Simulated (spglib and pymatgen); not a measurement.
This cell was written in a non-standard basis with a shifted origin.

```
CELL_PARAMETERS angstrom
     11.02050     0.00000   -11.97303
     -4.51451    10.33737    11.97303
      0.00000   -10.33737     0.00000
ATOMIC_POSITIONS crystal
  Cs 0.90161 0.41335 0.09435
  Cs 0.33161 0.56015 0.74115
  Cs 0.89511 0.64985 0.55805
  Cs 0.90161 0.91335 0.55215
  Cs 0.33811 0.32365 0.73185
  Cs 0.33161 0.06015 0.19895
  Cs 0.33811 0.82365 0.73525
  Cs 0.89511 0.14985 0.56145
  Na 0.00461 0.92595 0.07995
  Na 0.22861 0.54755 0.21335
  Na 0.70371 0.52985 0.91375
  Na 0.97681 0.66535 0.08365
  Na 0.52951 0.44365 0.32755
  Na 0.25641 0.80815 0.20965
  Na 0.70371 0.02985 0.96575
  Na 0.52951 0.94365 0.37955
  Na 0.22861 0.04755 0.70155
  Na 0.25641 0.30815 0.22645
  Na 0.97681 0.16535 0.06685
  Na 0.00461 0.42595 0.59175
  O  0.36751 0.33155 0.41905
  O  0.83931 0.35125 0.35895
  O  0.86571 0.64195 0.22945
  O  0.39391 0.89505 0.49555
  O  0.88351 0.88045 0.84915
  O  0.39391 0.12225 0.93435
  O  0.83931 0.07845 0.17895
  O  0.86571 0.14195 0.87425
  O  0.83931 0.57845 0.79775
  O  0.34971 0.09305 0.56175
  O  0.36751 0.83155 0.06385
  O  0.83931 0.85125 0.16335
  O  0.39391 0.62225 0.12995
  O  0.34971 0.59305 0.44415
  O  0.88351 0.38045 0.73155
  O  0.39391 0.39505 0.11435
  Tl 0.71591 0.77265 0.90185
  Tl 0.71591 0.27265 0.46325
  Tl 0.51731 0.20085 0.83005
  Tl 0.51731 0.70085 0.39145
```

Reduce this cell to its standard setting and name the space group.

Monoclinic, point group 2/m, Pearson symbol mP40; the primitive cell holds 40 atoms. Sites, in one of the equivalent choices of origin:

Space group P2₁/c (No. 14); a = 6.5060 Å, b = 10.3374 Å, c = 12.7959 Å, α = γ = 90.00°, β = 110.66°

| atom | site | symmetry | x | y | z |
|---|---|---|---|---|---|
| Cs | 4e | 1 | 0.7150 | 0.2289 | 0.1084 |
| Cs | 4e | 1 | 0.2785 | 0.9983 | 0.1346 |
| Na | 4e | 1 | 0.3880 | 0.2441 | 0.3012 |
| Na | 4e | 1 | 0.0871 | 0.4740 | 0.2060 |
| Na | 4e | 1 | 0.3602 | 0.5084 | 0.0684 |
| Tl | 4e | 1 | 0.0993 | 0.2193 | 0.4366 |
| O | 4e | 1 | 0.2227 | 0.3094 | 0.1190 |
| O | 4e | 1 | 0.2227 | 0.4022 | 0.3918 |
| O | 4e | 1 | 0.2491 | 0.6776 | 0.1561 |
| O | 4e | 1 | 0.2669 | 0.0588 | 0.3768 |

Coordinates from mp-562541 of the Materials Project (computed, not measured). (spglib and pymatgen; tolerance 0.01 Å.)
